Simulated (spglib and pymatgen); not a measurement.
LiBH₇N: orthorhombic, a = 5.9984 Å, b = 4.5114 Å, c = 14.7056 Å, α = 90.00°, β = 90.00°, γ = 90.00°.

Question: Compute d for (-2 -1 3) and (2 -1 2) and their interplanar angle.

Answer: d(-2 -1 3) = 2.225 Å, d(2 -1 2) = 2.365 Å, angle between normals 100.4°; both lie in the zone [1 10 4].

Question: Give the spacings of the planes (3 -1 3) and (2 -1 3) and the angle between them.

Answer: d(3 -1 3) = 1.713 Å, d(2 -1 3) = 2.225 Å, angle between normals 11.0°; both lie in the zone [0 -3 -1].

Question: Give the spacings of the planes (2 3 -2) and (2 -1 3) and the angle between them.

Answer: d(2 3 -2) = 1.322 Å, d(2 -1 3) = 2.225 Å, angle between normals 100.9°; both lie in the zone [7 -10 -8].

Coordinates from mp-1203555 of the Materials Project (computed, not measured). (spglib and pymatgen; tolerance 0.01 Å.)
